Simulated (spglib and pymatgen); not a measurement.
Cr4InAgSe8: one structure

Cr$_{4}$InAgSe$_{8}$: cubic, a = 10.8528 Å, b = 10.8528 Å, c = 10.8528 Å, α = 90.00°, β = 90.00°, γ = 90.00°.

### Question
Give the spacings of the planes (-2 2 1) and (120) and the angle between them.

### Answer
d(-2 2 1) = 3.618 Å, d(120) = 4.854 Å, angle between normals 72.7°; both lie in the zone [-2 1 -6].

### Question
Give the spacings of the planes (-2 1 2) and (2 -2 1) and the angle between them.

### Answer
d(-2 1 2) = 3.618 Å, d(2 -2 1) = 3.618 Å, angle between normals 116.4°; both lie in the zone [562].

### Question
Compute d for (233) and (332) and their interplanar angle.

### Answer
d(233) = 2.314 Å, d(332) = 2.314 Å, angle between normals 17.3°; both lie in the zone [-3 5 -3].

The structure is the DFT-relaxed one (GGA, GGA+U or r2SCAN) of Materials Project entry mp-1226322. (spglib and pymatgen; tolerance 0.01 Å.)
